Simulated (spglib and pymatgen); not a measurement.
# NdMnFeGe₂ in I-4m2

Space group I-4m2 (No. 119); a = 3.977 Å, b = 3.977 Å, c = 10.920 Å, α = 90.00°, β = 90.00°, γ = 90.00°

```
atom  site  symmetry       x       y       z
----  ----  --------  ------  ------  ------
Nd      2a      -4m2  0.0000  0.0000  0.0000
Mn      2d      -4m2  0.5000  0.0000  0.2500
Fe      2c      -4m2  0.0000  0.5000  0.2500
Ge      4e      2mm.  0.0000  0.0000  0.3771
```

The cell is strained by -3 % along [010]; perpendicular directions and fractional coordinates are kept.

Question: Which space group has the crystal after this change?

Answer: Orthorhombic, point group mm2 (order 4, from 8), Pearson symbol oI10. Geometry alone; nothing is said of energy. Sites in one of the equivalent settings:

Space group Imm2 (No. 44); a = 3.858 Å, b = 3.977 Å, c = 10.920 Å, α = β = γ = 90.00°

| atom | site | symmetry | x | y | z |
|---|---|---|---|---|---|
| Nd | 2a | mm2 | 0.0000 | 0.0000 | 0.0000 |
| Mn | 2b | mm2 | 0.5000 | 0.0000 | 0.2500 |
| Fe | 2b | mm2 | 0.0000 | 0.5000 | 0.2500 |
| Ge | 2a | mm2 | 0.0000 | 0.0000 | 0.3771 |
| Ge | 2a | mm2 | 0.0000 | 0.0000 | 0.6229 |

Structure: Materials Project mp-1220158, relaxed with DFT. (spglib and pymatgen; tolerance 0.01 Å.)
